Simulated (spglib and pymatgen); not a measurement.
## ErFeO3 in Pnma

Space group Pnma (No. 62); a = 5.5855 Å, b = 7.5929 Å, c = 5.2348 Å, α = β = γ = 90.00°

```json
[
 {"atom": "Er", "site": "4c", "symmetry": ".m.", "x": "0.0727", "y": "0.2500", "z": "0.9796"},
 {"atom": "Fe", "site": "4b", "symmetry": "-1", "x": "0.0000", "y": "0.0000", "z": "0.5000"},
 {"atom": "O", "site": "8d", "symmetry": "1", "x": "0.1918", "y": "0.5619", "z": "0.1883"},
 {"atom": "O", "site": "4c", "symmetry": ".m.", "x": "0.4541", "y": "0.2500", "z": "0.1220"}
]
```

In the conventional cell, repeated periodically, the O atom at (0.4541, 0.2500, 0.1220) of the first cell is removed; no atom relaxes.

**Question.** Which space group has the crystal after this change?

**Answer.** Monoclinic, point group m (order 2, from 8), Pearson symbol mP19. Sites in one of the equivalent settings:

Space group Pm (No. 6); a = 5.2348 Å, b = 7.5929 Å, c = 5.5855 Å, α = 90.00°, β = 90.00°, γ = 90.00°

| atom | site | symmetry | x | y | z |
|---|---|---|---|---|---|
| Er | 1a | m | 0.0204 | 0.0000 | 0.9273 |
| Er | 1b | m | 0.9796 | 0.5000 | 0.0727 |
| Er | 1b | m | 0.5204 | 0.5000 | 0.5727 |
| Er | 1a | m | 0.4796 | 0.0000 | 0.4273 |
| Fe | 2c | 1 | 0.0000 | 0.2500 | 0.5000 |
| Fe | 2c | 1 | 0.5000 | 0.2500 | 0.0000 |
| O | 2c | 1 | 0.6883 | 0.3119 | 0.3082 |
| O | 2c | 1 | 0.3117 | 0.1881 | 0.6918 |
| O | 2c | 1 | 0.1883 | 0.1881 | 0.1918 |
| O | 2c | 1 | 0.8117 | 0.3119 | 0.8082 |
| O | 1a | m | 0.8780 | 0.0000 | 0.5459 |
| O | 1a | m | 0.6220 | 0.0000 | 0.0459 |
| O | 1b | m | 0.3780 | 0.5000 | 0.9541 |

Coordinates from mp-19935 of the Materials Project (computed, not measured). (spglib and pymatgen; tolerance 0.01 Å.)
